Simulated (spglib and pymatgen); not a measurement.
## TbMg3 in P6₃/mmc

Space group P6₃/mmc (No. 194); a = 6.677 Å, b = 6.677 Å, c = 5.168 Å, α = 90.00°, β = 90.00°, γ = 120.00°

| atom | site | symmetry | x | y | z |
|---|---|---|---|---|---|
| Tb | 2d | -6m2 | 0.6667 | 0.3333 | 0.2500 |
| Mg | 6h | mm2 | 0.1630 | 0.3260 | 0.2500 |

All Mg atoms are moved by 0.15 Å along [100], the rest is kept.

### Question
Give the symmetry of the changed crystal and its independent sites.

### Answer
Orthorhombic, point group mm2 (order 4, from 24), Pearson symbol oS16. (No energy is implied.) Sites in one of the equivalent settings:

Space group Ama2 (No. 40); a = 5.1680 Å, b = 11.5644 Å, c = 6.6767 Å, α = β = γ = 90.00°

| atom | site | symmetry | x | y | z |
|---|---|---|---|---|---|
| Tb | 4b | m.. | 0.2500 | 0.3333 | 0.0000 |
| Mg | 4b | m.. | 0.2500 | 0.0815 | 0.2670 |
| Mg | 4b | m.. | 0.2500 | 0.0815 | 0.7779 |
| Mg | 4b | m.. | 0.7500 | 0.1630 | 0.0225 |

Coordinates from mp-1187361 of the Materials Project (computed, not measured). Analysis: spglib and pymatgen, 0.01 Å.
